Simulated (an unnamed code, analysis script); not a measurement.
## TiClO: which texture of moments is lowest: cost of one run

unnamed code; unnamed-code DFT on spinors from a typed pattern of moment directions; PBEsol+U, PAW set soft_1; PAW set soft_1. The cell holds 12 atoms.

The database entry behind the starting cell differs from later determinations by our own check (old inner coordinates), so it need not match the best structure at ambient conditions.

Contents of input.yaml:

```yaml
crystal:
  lattice:
    - [-3.38, -3.79, 0.0]
    - [-3.38, 3.79, 0.0]
    - [0.0, 0.0, -8.03]
  atoms:
    - { symbol: Ti, position: [0.25, 0.75, 0.878], spin: 0.67, spin_axis: [0.57735, 0.57735, 0.57735] }
    - { symbol: Ti, position: [0.75, 0.25, 0.878], spin: 0.67, spin_axis: [0.57735, -0.57735, -0.57735] }
    - { symbol: Ti, position: [0.25, 0.25, 0.122], spin: 0.67, spin_axis: [-0.57735, 0.57735, -0.57735] }
[... 3 atom lines left out ...]
    - { symbol: Cl, position: [0.5, 0.5, 0.32] }
    - { symbol: Cl, position: [0.0, 0.0, 0.32] }
    - { symbol: O, position: [0.0, 0.5, 0.065] }
    - { symbol: O, position: [0.5, 0.0, 0.065] }
    - { symbol: O, position: [0.5, 0.5, 0.935] }
    - { symbol: O, position: [0.0, 0.0, 0.935] }
kpoints:
  mp_grid: { grid: [5, 5, 3] }
hamiltonian:
  xc: pbesol
  hubbard:
    projectors: ortho-atomic
    sites: [{ species: Ti, l: d, u_eff: 3.0 }]
  pseudopotentials: { kind: paw, paw: { folder: soft_1 }, xc_functional: pbe }
scf:
  occupations: { method: fermi_dirac, width: 0.05 }
  max_iter: 120
  convergence: { dr2_threshold: 1.0e-08 }
  lower_state_search: "off"
basis:
  ecutwfc: 420.0
magnetization:
  noncollinear: true
```

The run is started by

```bash
dft run input.yaml --threads 2 --pin off --max-ram 5632MiB --backend cpu --events-out ev --progress --plain --runs-dir out
```

For reference, a run of the same kind (12 atoms, 75 k-points, 124 bands, 4,037 plane waves and two-component spinors; 44 SCF cycles) took 19 min and 3.2 GiB on the same hardware.

Q: Estimate wall time and peak memory on 2 threads of Arm Neoverse V1, shared host.

A cutoff of 420 eV is a sphere of radius 10.5 Å⁻¹, so a cell of 206 Å³ holds about V·G³/6π² = 4,021 plane waves. Symmetry cuts the 5×5×3 mesh from 75 to 50 points. The run has 50 k-points, 124 bands, 4,037 plane waves and two-component spinors. Taking the work of a cycle as k-points × spins × bands × plane waves, that is 0.67 times the reference, or 13 min at the reference's 44 cycles. The run needed 33 SCF cycles, which makes it about 9.7 min. One copy of the wavefunctions takes 0.75 GiB at 16 bytes a coefficient, against 1.1 GiB in the reference; grids, projectors and work arrays come on top. Measured: about 10 min, with a peak of 2.4 GiB. The estimate holds within 25 %.

[Logs and program files are shortened in this print: banners, set-up blocks, solver, clock and traceback lines can be left out without a mark of their own.]

[Logs are printed without paths, hosts, clocks, repeated set-up lines and the standing remarks that a program may print on its own settings, such as how far it seeks lower states.]

[Hosts, paths, dates, database ids (printed as entryN), source tags and the programs' standing remarks are cut or masked in the printed files.]
